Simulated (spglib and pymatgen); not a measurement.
```
CELL_PARAMETERS angstrom
      5.58131     0.00000     0.00000
     -2.79065     4.83356     0.00000
      0.00000     0.00000     4.44575
ATOMIC_POSITIONS crystal
  Ta 0.66667 0.33333 0.25000
  Ta 0.33333 0.66667 0.75000
  Os 0.33077 0.16539 0.75000
  Os 0.66923 0.83461 0.25000
  Os 0.16539 0.33077 0.25000
  Os 0.83461 0.66923 0.75000
  Os 0.83461 0.16539 0.75000
  Os 0.16539 0.83461 0.25000
```

Task: Convert this structure to an XYZ file.

Result: 
```xyz
8
Lattice="5.5813 0.0000 0.0000 -2.7907 4.8336 0.0000 0.0000 0.0000 4.4458" Properties=species:S:1:pos:R:3 pbc="T T T"
Ta     2.7907     1.6112     1.1114
Ta     0.0000     3.2224     3.3343
Os     1.3846     0.7994     3.3343
Os     1.4061     4.0342     1.1114
Os     0.0000     1.5988     1.1114
Os     2.7907     3.2348     3.3343
Os     4.1967     0.7994     3.3343
Os    -1.4061     4.0342     1.1114
```

Structure: Materials Project mp-1187248, relaxed with DFT. By spglib and pymatgen, symprec 0.01 Å.
